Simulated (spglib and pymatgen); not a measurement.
# KLu(CO₃)₂ in C2/c

Space group C2/c (No. 15); a = 8.4617 Å, b = 9.3999 Å, c = 6.8624 Å, α = γ = 90.00°, β = 110.77°

| atom | site | symmetry | x | y | z |
|---|---|---|---|---|---|
| K | 4e | 2 | 0.0000 | 0.3797 | 0.2500 |
| Lu | 4e | 2 | 0.0000 | 0.0955 | 0.7500 |
| C | 8f | 1 | 0.2319 | 0.1224 | 0.2559 |
| O | 8f | 1 | 0.3325 | 0.2278 | 0.2788 |
| O | 8f | 1 | 0.2656 | 0.0157 | 0.3835 |
| O | 8f | 1 | 0.0832 | 0.1179 | 0.1044 |

Problem. Expand the sites to the full conventional cell.

Solution. 40 atoms, in fractional coordinates:

| atom | x | y | z |
|---|---|---|---|
| K | 0.0000 | 0.3797 | 0.2500 |
| K | 0.0000 | 0.6203 | 0.7500 |
| K | 0.5000 | 0.1203 | 0.7500 |
| K | 0.5000 | 0.8797 | 0.2500 |
| Lu | 0.0000 | 0.0955 | 0.7500 |
| Lu | 0.0000 | 0.9045 | 0.2500 |
| Lu | 0.5000 | 0.4045 | 0.2500 |
| Lu | 0.5000 | 0.5955 | 0.7500 |
| C | 0.2319 | 0.1224 | 0.2559 |
| C | 0.2319 | 0.8776 | 0.7559 |
| C | 0.2681 | 0.3776 | 0.7441 |
| C | 0.2681 | 0.6224 | 0.2441 |
| C | 0.7319 | 0.3776 | 0.7559 |
| C | 0.7319 | 0.6224 | 0.2559 |
| C | 0.7681 | 0.1224 | 0.2441 |
| C | 0.7681 | 0.8776 | 0.7441 |
| O | 0.1675 | 0.2722 | 0.7212 |
| O | 0.1675 | 0.7278 | 0.2212 |
| O | 0.3325 | 0.2278 | 0.2788 |
| O | 0.3325 | 0.7722 | 0.7788 |
| O | 0.6675 | 0.2278 | 0.2212 |
| O | 0.6675 | 0.7722 | 0.7212 |
| O | 0.8325 | 0.2722 | 0.7788 |
| O | 0.8325 | 0.7278 | 0.2788 |
| O | 0.2344 | 0.4843 | 0.6165 |
| O | 0.2344 | 0.5157 | 0.1165 |
| O | 0.2656 | 0.0157 | 0.3835 |
| O | 0.2656 | 0.9843 | 0.8835 |
| O | 0.7344 | 0.0157 | 0.1165 |
| O | 0.7344 | 0.9843 | 0.6165 |
| O | 0.7656 | 0.4843 | 0.8835 |
| O | 0.7656 | 0.5157 | 0.3835 |
| O | 0.0832 | 0.1179 | 0.1044 |
| O | 0.0832 | 0.8821 | 0.6044 |
| O | 0.4168 | 0.3821 | 0.8956 |
| O | 0.4168 | 0.6179 | 0.3956 |
| O | 0.5832 | 0.3821 | 0.6044 |
| O | 0.5832 | 0.6179 | 0.1044 |
| O | 0.9168 | 0.1179 | 0.3956 |
| O | 0.9168 | 0.8821 | 0.8956 |

The structure is the DFT-relaxed one (GGA, GGA+U or r2SCAN) of Materials Project entry mp-1211517. (spglib and pymatgen; tolerance 0.01 Å.)
